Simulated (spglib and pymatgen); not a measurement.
## Tm2(CN2)3: a form to analyse

Tm₂(CN₂)₃: monoclinic, a = 14.0650 Å, b = 3.6916 Å, c = 5.1715 Å, α = 90.00°, β = 95.73°, γ = 90.00°.

**Question.** Compute d for (3 -1 0) and (101) and their interplanar angle.

**Answer.** d(3 -1 0) = 2.895 Å, d(101) = 4.681 Å, angle between normals 74.7°; both lie in the zone [-1 -3 1].

**Question.** Give the spacings of the planes (-1 2 3) and (311) and the angle between them.

**Answer.** d(-1 2 3) = 1.260 Å, d(311) = 2.459 Å, angle between normals 37.6°; both lie in the zone [-1 10 -7].

**Question.** Give the spacings of the planes (131) and (312) and the angle between them.

**Answer.** d(131) = 1.190 Å, d(312) = 1.867 Å, angle between normals 45.1°; both lie in the zone [5 1 -8].

Coordinates from mp-1205483 of the Materials Project (computed, not measured). (spglib and pymatgen; tolerance 0.01 Å.)
